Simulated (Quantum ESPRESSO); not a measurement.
**Habitual settings against a tight run: BiBrO (P1, 6 atoms in the cell)**

Self-consistent single point.

```xyz
6
Lattice="3.9278 0.0000 0.0000 0.0000 3.9278 0.0000 0.0000 0.0000 8.3943" Properties=species:S:1:pos:R:3 pbc="T T T"
Bi     0.0139     1.9388     7.1349
Bi     1.9492    -0.0273     1.2900
Br     1.9766     0.0638     5.5864
Br    -0.0124     1.9767     2.8583
O     -0.0243    -0.0108    -0.0222
O      1.9887     1.9504    -0.0589
```

Method of the run: PBEsol, PseudoDojo standard norm-conserving (PBESOL) pseudopotentials (plane waves; Quantum ESPRESSO).

Base settings: ecutwfc = 85 Ry; occupations = smearing; smearing = gauss; degauss = 0.0036749 Ry; potentials = {Bi: Bi.upf, Br: Br.upf, O: O.upf}; K_POINTS = automatic 5 5 2 0 0 0; conv_thr = 1e-09 Ry; mixing_beta = 0.7.

Tight run (finer mesh or higher cutoff; not a proven limit): ecutwfc: 85 Ry → 119 Ry; conv_thr: 1e-09 Ry → 7.3e-11 Ry; K_POINTS: automatic 5 5 2 0 0 0 → automatic 7 7 3 0 0 0. It gave top of the valence band (on the code's own zero) 6.94 eV; gap on the k-point mesh 2.12 eV; pressure -1.95 GPa; largest force (vector length) 0.890 eV/Å.

Quick runs, as changes from the base:
- A: the base itself
- B: ecutwfc: 85 Ry → 59 Ry; smearing: gauss → fd; degauss: 0.0036749 Ry → 0.019992 Ry; K_POINTS: automatic 5 5 2 0 0 0 → automatic 4 4 4 0 0 0
- C: degauss: 0.0036749 Ry → 0.019992 Ry; K_POINTS: automatic 5 5 2 0 0 0 → automatic 4 4 4 0 0 0

Energies are extrapolated to zero smearing width, which holds to low order in the width alone (under cold and Methfessel-Paxton smearing the free energy itself is taken).

Gaps are read on each run's own mesh, which may miss the band edges.

The count of work is k-points × plane waves × bands × iterations; it is no time. Core times come from one kind of shared machine and are given to one figure; runs under 30 s give none.

The starting cell comes from a database of computed structures (which also holds hypothetical and non-ambient phases and stackings), without a prior relaxation at this level. Its atoms were displaced at random from the sites of space group no. 129. Spin-orbit coupling is off.

```tsv
run	energy less tight (meV/atom)	pressure less tight (GPa)	largest miss in a force vector (eV/Å)	gap on the mesh less tight (eV)	count of work / tight	core time / tight (rough)
A	0.6	0.00	0.005	-0.029	0.20	0.2
B	54.2	-2.77	0.020	0.006	0.16	0.2
C	1.9	-0.01	0.019	0.003	0.27	0.3
```

Among the runs at the tight run's level, the energy misses run from 0.6 to 54.2 meV/atom.

Left out of this page: 3 runs of the series outside the window shown, repeating another row's setting, or not comparable.
